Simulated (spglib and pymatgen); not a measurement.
Eu3(AsS4)2: one structure

```cif
data_As12Eu18S48
_chemical_formula_sum 'Eu18 As12 S48'
_space_group_name_H-M_alt 'R-3c :H'
_space_group_IT_number 167
_space_group_name_Hall '-R 3 2"c'
_cell_length_a 9.20093
_cell_length_b 9.20093
_cell_length_c 27.52198
_cell_angle_alpha 90.000
_cell_angle_beta 90.000
_cell_angle_gamma 120.000
loop_
_atom_site_label
_atom_site_type_symbol
_atom_site_symmetry_multiplicity
_atom_site_Wyckoff_symbol
_atom_site_fract_x
_atom_site_fract_y
_atom_site_fract_z
_atom_site_occupancy
Eu1 Eu 18 e 0.32071 0.32071 0.75000 1
As1 As 12 c 0.00000 0.00000 0.15962 1
S1 S 36 f 0.42646 0.13101 0.01863 1
S2 S 12 c 0.00000 0.00000 0.07958 1
```

Q: Compute the powder pattern for Cu Kα radiation (λ = 1.54184 Å).

A: Simulated powder pattern, Cu Kα, λ = 1.54184 Å (kinematic, ideal powder, no thermal factors, no anomalous dispersion; the 30 strongest lines at most, above 1 %, up to 2θ = 90°):

```
2θ (°)  d (Å)  I/Imax (%)                      hkl
------  -----  ----------  -----------------------
12.84   6.896          14               (0 1 -1 2)
17.03   5.208         7.3               (1 0 -1 4)
19.35   4.587         7.4                   (0006)
21.61   4.112         100               (1 1 -2 3)
25.84   3.448          13               (0 2 -2 4)
27.46   3.248          34               (1 1 -2 6)
33.75   2.656          56               (3 0 -3 0)
35.24   2.547          53               (1 1 -2 9)
37.62   2.391         5.8               (2 1 -3 7)
39.19   2.299          25    (3 0 -3 6)+(0 3 -3 6)
39.28   2.293          13               (0 0 0 12)
40.43   2.231          27               (2 2 -4 3)
44.04   2.056         9.6               (2 2 -4 6)
49.59   1.838         9.1               (2 2 -4 9)
52.73   1.736          30  (0 3 -3 12)+(3 0 -3 12)
53.65   1.708          22    (1 4 -5 3)+(4 1 -5 3)
53.79   1.704         6.4              (1 1 -2 15)
56.61   1.626          16    (4 1 -5 6)+(1 4 -5 6)
60.36   1.533         8.3               (3 3 -6 0)
61.33   1.512          11    (4 1 -5 9)+(1 4 -5 9)
64.02   1.454         6.1               (3 3 -6 6)
65.02   1.434         8.0              (2 2 -4 15)
70.97   1.328         5.4               (6 0 -6 0)
71.15   1.325         4.6  (3 0 -3 18)+(0 3 -3 18)
74.42   1.275         9.8              (3 3 -6 12)
75.18   1.264         7.2    (2 5 -7 3)+(5 2 -7 3)
75.30   1.262         8.7  (4 1 -5 15)+(1 4 -5 15)
75.42   1.260         5.1              (1 1 -2 21)
81.79   1.178         4.5    (5 2 -7 9)+(2 5 -7 9)
84.26   1.149         7.2  (0 6 -6 12)+(6 0 -6 12)
```

Structure: Materials Project mp-559134, relaxed with DFT. (spglib and pymatgen; tolerance 0.01 Å.)
